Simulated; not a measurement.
CF3I, triplet, at the geometry of the source list (a higher spin typed on purpose: for a closed-shell molecule this is an excited state) (core potentials on I); B3LYP/def2-SV(P).

Input for the program:
Input for the program:
```yaml
crystal:
  periodic: [false, false, false]
  atoms:
    - {symbol: F, position_ang: [-0.62700000, 1.20940000, -0.23420000]}
    - {symbol: C, position_ang: [-0.15310000, -0.00250000, -0.00660000]}
    - {symbol: F, position_ang: [-0.65910000, -0.44020000, 1.13240000]}
    - {symbol: F, position_ang: [-0.56270000, -0.79890000, -0.97750000]}
    - {symbol: I, position_ang: [2.00180000, 0.03230000, 0.08600000]}
basis:
  gaussian:
    orbitals: def2-SV_P_.json
hamiltonian:
  xc: b3lyp
magnetization: {spin_polarized: true, initial_magnetization: 2}
```
The basis file holds def2-SV(P) in the JSON format of the Basis Set Exchange.

It wrote (shortened):

```
Functional definition: B3LYP
874 factors; integrals over basis functions are off by at most 6.9e-4 eV
mean field evaluation 1: about -17276.8354 eV, gradient 2.6e1 eV
mean field evaluation 2: about -17274.8450 eV, gradient 3.7e1 eV
mean field evaluation 4: about -17278.8911 eV, gradient 1.3e0 eV
mean field evaluation 8: about -17279.0637 eV, gradient 3.6e-2 eV
mean field evaluation 16: about -17279.0637 eV, gradient 7.2e-5 eV
mean field evaluation 32: about -17279.0637 eV, gradient 3.6e-5 eV
mean field evaluation 64: about -17279.0574 eV, gradient 8.6e-1 eV
mean field evaluation 96: about -17279.0574 eV, gradient 8.6e-1 eV
mean field evaluation 128: about -17279.0637 eV, gradient 5.6e-5 eV
mean field -17279.06371733 eV, -634.9938794418 hartree, gradient 1.9e-6 eV, S^2 2.003445; 5 other end points of the search recorded, 0 dependent functions left out
reference -17279.06388136 eV, -634.9938854699 hartree; 30, 28 occupied and 52, 54 virtual orbitals, 874 factors
Total energy: -17279.06388136 eV, -634.9938854699 hartree
```
